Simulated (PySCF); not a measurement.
Al(AsH2)(Me)(OH) (CH₆AlAsO), SMILES [AsH2][Al]([OH])[CH3].

Coordinates come from a PBE0-D3(BJ)/def2-SVP optimisation. The structure was generated by enumeration; whether it is a known compound was not checked. The values are those of a single conformer.

These are PBE0-D3(BJ)/def2-SVP (PySCF) values and carry that method's errors.

Frequencies are harmonic and unscaled.

```
mode  ν (cm⁻¹)  IR (km/mol)  Raman (Å⁴/amu)  depolarisation    moving atoms (share of kinetic energy)
----  --------  -----------  --------------  --------------  ----------------------------------------
1           25          0.0             0.1            0.65                                    H 97 %
2           81          1.7             0.2            0.64                                    H 85 %
3          120          0.6             2.0            0.53           H 31 %, C 27 %, Al 19 %, O 16 %
4          174          7.6             1.3            0.67  O 33 %, Al 22 %, H 20 %, As 15 %, C 10 %
5          183         11.9             3.1            0.44            Al 36 %, O 26 %, H 23 %, C 8 %
6          326         19.4            17.3            0.10          Al 45 %, As 22 %, H 14 %, C 13 %
7          362        119.5             1.1            0.75                            H 90 %, O 10 %
8          480         14.4             0.4            0.71                                    H 94 %
9          523        154.1             0.5            0.22                            H 86 %, O 12 %
10         558          8.2            10.3            0.53                            H 79 %, C 14 %
11         633         29.7             3.8            0.41                   H 57 %, C 22 %, Al 16 %
12         642         47.0             4.8            0.18                   H 61 %, C 22 %, Al 12 %
13         699        144.4             1.5            0.72                   H 54 %, C 22 %, Al 19 %
14         876        125.1             2.5            0.47                   O 45 %, Al 44 %, H 10 %
15         989         21.2            35.7            0.75                                    H 99 %
16        1207         28.6             5.3            0.20                            H 79 %, C 21 %
17        1418          4.3             9.8            0.75                                    H 95 %
18        1421          2.5             9.0            0.75                                    H 95 %
19        2205         70.9           165.1            0.16                                    H 99 %
20        2224         76.7           140.6            0.57                                    H 99 %
21        3043          3.0           142.6            0.00                                    H 97 %
22        3139          2.5            82.4            0.73                             H 91 %, C 9 %
23        3155          5.2           128.3            0.69                             H 91 %, C 9 %
24        3978         91.7           193.4            0.30                                    H 94 %
```
